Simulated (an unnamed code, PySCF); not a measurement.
Reaction (SMILES): CO[Si](O)(OC)OC [hydroxy(trimethoxy)silane] + 7 [H][H] (H2) -> 3 C (CH4) + 4 O (H2O) + [SiH4] (SiH4)
Each molecule is optimised on its own at B3LYP-D3(BJ)/def2-TZVP (unnamed code), one conformer each, not searched for the lowest. Frequencies are from the unnamed code or PySCF.

Wanted: energy of full hydrogenation (enthalpy at 298 K, with B3LYP-D3(BJ) rigid-rotor harmonic-oscillator terms), in kcal/mol. Valence correlation only, unless marked. No spin-orbit coupling. Non-relativistic. Basis-set limits of correlation are two-point, X^-3; Hartree-Fock from the larger set. The bracket is a focal-point correction in the basis named.

```tsv
level	program	energy of full hydrogenation (kcal/mol)
HF/6-31G	unnamed code	-21.3
HF/cc-pV(T+d)Z	unnamed code	10.2
PBE-D3(BJ)/def2-TZVPD	unnamed code + dftd3	9.9
BLYP-D3(BJ)/def2-TZVPD	unnamed code + dftd3	18.6
r2SCAN/def2-TZVPD	unnamed code	20.7
r2SCAN-D3(BJ)/def2-TZVPD	unnamed code + dftd3	22.5
r2SCAN-D4/def2-TZVPD	unnamed code + dftd4	22.7
B3LYP-D3(BJ)/def2-TZVPD	unnamed code + dftd3	17.9
PBE0-D4/def2-TZVP	unnamed code + dftd4	17.5
r2SCAN0-D4/def2-TZVPD	unnamed code + dftd4	19.0
B2GP-PLYP/def2-TZVPD	unnamed code	18.3
MP2/STO-3G	unnamed code	40.6
MP2/6-31G*	unnamed code	53.7
SCS-MP2/6-31G	unnamed code	5.9
SCS-MP2/cc-pV(T+d)Z	unnamed code	22.6
CCSD/6-31G*	unnamed code	46.8
CCSD/aug-cc-pV(D+d)Z	unnamed code	-12.2
CCSD/cc-pV(D+d)Z	unnamed code	3.4
CCSD(T)/cc-pV(T+d)Z	unnamed code	19.6
CCSD(T)/cc-pwCVTZ	unnamed code	22.0
RI-MP2/CBS(aug-cc-pV(T+d)Z,aug-cc-pV(Q+d)Z)+[CCSD(T)-MP2]/aug-cc-pV(T+d)Z	unnamed code	16.4
```
